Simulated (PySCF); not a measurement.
Gas-phase reaction: SiI4 + 3 SiH4 = 4 SiH3I

Energies from PySCF, thermal terms from the rigid-rotor harmonic-oscillator model, ideal gas at 1 bar. † marks an energy on the PBE0/def2-TZVP geometry and frequencies. CCSD(T) freezes the core. All species are closed-shell singlets. I: scalar-relativistic def2 core potential, no spin-orbit coupling. CCSD(T) isn't extrapolated to the basis-set limit. The harmonic model lacks anharmonicity and excited electronic states, which grow with temperature; levels with a mode under 35 cm⁻¹ are left out. Soft modes under 120 cm⁻¹ make the harmonic entropy rough for SiI4.

ΔH° and ΔS° at 298 K: CCSD(T)/def2-SVP† -4 kJ, 55 J/K; HF/def2-TZVP† -48 kJ, 55 J/K; M06-2X/def2-TZVP† -16 kJ, 55 J/K; PBE/def2-TZVP† -2 kJ, 55 J/K; PBE0/def2-QZVP† -13 kJ, 55 J/K.

### Question
With the heat capacities included, give log10 K (1 bar) at 500, 1000, 1400, 1600, 1800 K from CCSD(T)/def2-SVP†, HF/def2-TZVP†, M06-2X/def2-TZVP†, PBE/def2-TZVP†, PBE0/def2-QZVP†.

### Answer
| T (K) | CCSD(T)/def2-SVP† | HF/def2-TZVP† | M06-2X/def2-TZVP† | PBE/def2-TZVP† | PBE0/def2-QZVP† |
|---|---|---|---|---|---|
| 500 | 3.3 | 7.9 | 4.5 | 3.0 | 4.2 |
| 1000 | 3.0 | 5.3 | 3.6 | 2.9 | 3.4 |
| 1400 | 2.9 | 4.5 | 3.3 | 2.8 | 3.2 |
| 1600 | 2.9 | 4.3 | 3.2 | 2.8 | 3.1 |
| 1800 | 2.8 | 4.1 | 3.2 | 2.8 | 3.1 |
